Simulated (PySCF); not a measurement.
Gas-phase reaction: 3 AlHCl₂ ⇌ AlCl₃ + 3 HCl + 2 Al

Method: PySCF energies (xtb for GFN2) plus ideal-gas RRHO corrections (1 bar). † marks an energy on the PBE0/def2-TZVP geometry and frequencies; other levels use their own. MP2 and CCSD(T) freeze the core. Open shells (unrestricted): Al (multiplicity 2, electronic degeneracy 6); the rest are closed-shell singlets. GFN2 has no spin-polarisation term. Spin-orbit splitting is ignored; it lowers the true energy and changes the entropy of Al. B3LYP is the form with VWN-RPA correlation. AlHCl₂: computed as isolated molecules; such fragments, hydroxides, amides, oligomers or adducts are transient or little studied in the gas. MP2 isn't extrapolated to the basis-set limit; its ΔH°(298 K) is 888.3 kJ in def2-SVP and 893.6 kJ in def2-TZVPP. CCSD(T) isn't extrapolated to the basis-set limit; its ΔH°(298 K) is 846.7 kJ in def2-SVP and 851.3 kJ in def2-TZVPP. The harmonic model lacks anharmonicity and excited electronic states, which grow with temperature; levels with a mode under 35 cm⁻¹ are left out.

```json
[
 {"level": "B3LYP/def2-TZVP†", "ΔE electronic, kJ": "851", "ΔH°(298 K), kJ": "853", "ΔS°(298 K), J/K": "337", "ΔG°(1600 K), kJ": "316"},
 {"level": "BLYP/def2-TZVP†", "ΔE electronic, kJ": "823", "ΔH°(298 K), kJ": "826", "ΔS°(298 K), J/K": "337", "ΔG°(1600 K), kJ": "288"},
 {"level": "CCSD(T)/def2-TZVPP†", "ΔE electronic, kJ": "849", "ΔH°(298 K), kJ": "851", "ΔS°(298 K), J/K": "337", "ΔG°(1600 K), kJ": "314"},
 {"level": "GFN2-xTB", "ΔE electronic, kJ": "1522", "ΔH°(298 K), kJ": "1518", "ΔS°(298 K), J/K": "338", "ΔG°(1600 K), kJ": "979"},
 {"level": "HF/def2-TZVP†", "ΔE electronic, kJ": "798", "ΔH°(298 K), kJ": "800", "ΔS°(298 K), J/K": "337", "ΔG°(1600 K), kJ": "263"},
 {"level": "MP2/def2-SVP†", "ΔE electronic, kJ": "886", "ΔH°(298 K), kJ": "888", "ΔS°(298 K), J/K": "337", "ΔG°(1600 K), kJ": "351"},
 {"level": "PBE/def2-TZVP†", "ΔE electronic, kJ": "845", "ΔH°(298 K), kJ": "847", "ΔS°(298 K), J/K": "337", "ΔG°(1600 K), kJ": "310"},
 {"level": "PBE0/def2-SVP†", "ΔE electronic, kJ": "884", "ΔH°(298 K), kJ": "886", "ΔS°(298 K), J/K": "337", "ΔG°(1600 K), kJ": "349"},
 {"level": "ωB97X-V/def2-TZVP†", "ΔE electronic, kJ": "909", "ΔH°(298 K), kJ": "911", "ΔS°(298 K), J/K": "337", "ΔG°(1600 K), kJ": "374"}
]
```
ΔH° is lowest at HF/def2-TZVP† and highest at GFN2-xTB. No reference value is set beside these.
